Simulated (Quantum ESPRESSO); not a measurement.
## Input and output of a self-consistent single point for CaO (Fm-3m, 2 atoms in the cell) (Quantum ESPRESSO)

Method: PBE, GBRV 1.5 ultrasoft (PBE) pseudopotentials (plane waves; Quantum ESPRESSO).

The input file:

```fortran
&CONTROL
 calculation = 'scf',
 prefix = 'scf',
 outdir = './tmp/',
 pseudo_dir = './',
 tprnfor = .true.,
 tstress = .true.,
/
&SYSTEM
 ibrav = 2,
 celldm(1) = 9.1168514074,
 nat = 2,
 ntyp = 2,
 ecutwfc = 40,
 ecutrho = 200,
 occupations = 'smearing',
 smearing = 'fermi-dirac',
 degauss = 0.00147,
/
&ELECTRONS
 conv_thr = 1e-8,
 mixing_beta = 0.7,
/
ATOMIC_SPECIES
Ca    40.0780  ca_pbe_v1.uspp.F.UPF
O     15.9990  o_pbe_v1.2.uspp.F.UPF
ATOMIC_POSITIONS {crystal}
Ca    0.0000000000    0.0000000000    0.0000000000
O     0.5000000000    0.5000000000    0.5000000000
K_POINTS {automatic}
9 9 9  0 0 0
```

Log, with long lists cut:

```
     G-vector sticks info
     --------------------
     sticks:   dense  smooth     PW     G-vecs:    dense   smooth      PW
     Sum         583     451    151                 9185     6423    1243

     bravais-lattice index     =            2
     lattice parameter (alat)  =       9.1169  a.u.
     unit-cell volume          =     189.4413 (a.u.)^3
     number of atoms/cell      =            2
     number of atomic types    =            2
     number of electrons       =        16.00
     number of Kohn-Sham states=           12
     kinetic-energy cutoff     =      40.0000  Ry
     charge density cutoff     =     200.0000  Ry
     scf convergence threshold =      1.0E-08
     mixing beta               =       0.7000
     number of iterations used =            8  plain     mixing
     Exchange-correlation= SLA  PW   PBE  PBE
                           (   1   4   3   4   0   0   0)

     crystal axes: (cart. coord. in units of alat)
               a(1) = (  -0.500000   0.000000   0.500000 )
               a(2) = (   0.000000   0.500000   0.500000 )
               a(3) = (  -0.500000   0.500000   0.000000 )

     reciprocal axes: (cart. coord. in units 2 pi/alat)
               b(1) = ( -1.000000 -1.000000  1.000000 )
               b(2) = (  1.000000  1.000000  1.000000 )
               b(3) = ( -1.000000  1.000000 -1.000000 )

     ./ca_pbe_v1.uspp.F.UPF
     Pseudo is Ultrasoft + core correction, Zval = 10.0
     Using radial grid of  845 points,  6 beta functions with:
     Q(r) pseudized with  8 coefficients,  rinner =    1.500   1.500   1.500
                                                       1.500   1.500

     ./o_pbe_v1.2.uspp.F.UPF
     Pseudo is Ultrasoft + core correction, Zval =  6.0
     Using radial grid of  737 points,  5 beta functions with:
     Q(r) pseudized with  8 coefficients,  rinner =    0.900   0.900   0.900
                                                       0.900   0.900

     atomic species   valence    mass     pseudopotential
     Ca               10.00    40.07800     Ca( 1.00)
     O                 6.00    15.99900     O ( 1.00)

     48 Sym. Ops., with inversion, found

   Cartesian axes

     site n.     atom                  positions (alat units)
         1        Ca     tau(   1) = (   0.0000000   0.0000000   0.0000000  )
         2        O      tau(   2) = (  -0.5000000   0.5000000   0.5000000  )

     number of k points=    35  Fermi-Dirac smearing, width (Ry)=  0.0015
                       cart. coord. in units 2pi/alat
        k(    1) = (   0.0000000   0.0000000   0.0000000), wk =   0.0027435
        k(    2) = (  -0.1111111   0.1111111  -0.1111111), wk =   0.0219479
        k(    3) = (  -0.2222222   0.2222222  -0.2222222), wk =   0.0219479
   [... 32 lines left out ...]

     Dense  grid:     9185 G-vectors     FFT dimensions: (  30,  30,  30)

     Smooth grid:     6423 G-vectors     FFT dimensions: (  25,  25,  25)

     Initial potential from superposition of free atoms

     starting charge      15.9945, renormalised to      16.0000

     Self-consistent Calculation

     iteration #  1     ecut=    40.00 Ry     beta= 0.70
     Davidson diagonalization with overlap
     ethr =  1.00E-02,  avg # of iterations =  2.1

     total energy              =    -107.26123580 Ry
     estimated scf accuracy    <       0.49777611 Ry

     iteration #  2     ecut=    40.00 Ry     beta= 0.70
     Davidson diagonalization with overlap
     ethr =  3.11E-03,  avg # of iterations =  3.8

     total energy              =    -107.22136669 Ry
     estimated scf accuracy    <       1.50068672 Ry

     iteration #  3     ecut=    40.00 Ry     beta= 0.70
     Davidson diagonalization with overlap
     ethr =  3.11E-03,  avg # of iterations =  2.8

     total energy              =    -107.51254489 Ry
     estimated scf accuracy    <       0.01061654 Ry

   [... 4 blocks of this kind left out ...]

     iteration #  8     ecut=    40.00 Ry     beta= 0.70
     Davidson diagonalization with overlap
     ethr =  8.25E-10,  avg # of iterations =  2.0

     total energy              =    -107.51369753 Ry
     estimated scf accuracy    <       0.00000004 Ry

     iteration #  9     ecut=    40.00 Ry     beta= 0.70
     Davidson diagonalization with overlap
     ethr =  2.40E-10,  avg # of iterations =  2.0

     End of self-consistent calculation

          k = 0.0000 0.0000 0.0000 (   869 PWs)   bands (ev):

   -30.0327 -10.8032 -10.8032 -10.8032  -7.7984   7.6573   7.6573   7.6573
    12.3157  13.8732  13.8732  13.8732

          k =-0.1111 0.1111-0.1111 (   821 PWs)   bands (ev):

   -30.0214 -10.9617 -10.8092 -10.8092  -7.6313   7.2279   7.4930   7.4930
    12.8660  13.8345  14.0791  14.0791

   [... 33 blocks of this kind left out ...]

     the Fermi energy is     8.3478 ev

!    total energy              =    -107.51369754 Ry
     estimated scf accuracy    <          2.3E-10 Ry
     smearing contrib. (-TS)   =      -0.00000000 Ry
     internal energy E=F+TS    =    -107.51369754 Ry

     The total energy is F=E-TS. E is the sum of the following terms:
     one-electron contribution =     -26.44198174 Ry
     hartree contribution      =      21.05751206 Ry
     xc contribution           =     -19.39132254 Ry
     ewald contribution        =     -82.73790531 Ry

     convergence has been achieved in   9 iterations

     Forces acting on atoms (cartesian axes, Ry/au):

     atom    1 type  1   force =    -0.00000000   -0.00000000    0.00000000
     atom    2 type  2   force =     0.00000000    0.00000000    0.00000000

     Total force =     0.000000     Total SCF correction =     0.000000

          total   stress  (Ry/bohr**3)                   (kbar)     P=        4.76
   0.00003237   0.00000000   0.00000000            4.76        0.00        0.00
   0.00000000   0.00003237  -0.00000000            0.00        4.76       -0.00
   0.00000000  -0.00000000   0.00003237            0.00       -0.00        4.76

   JOB DONE.
```

The run converged in 9 iterations.

The starting cell has typed, rounded lattice constants, without a prior relaxation at this level. Its lattice was rescaled by up to half a per cent.
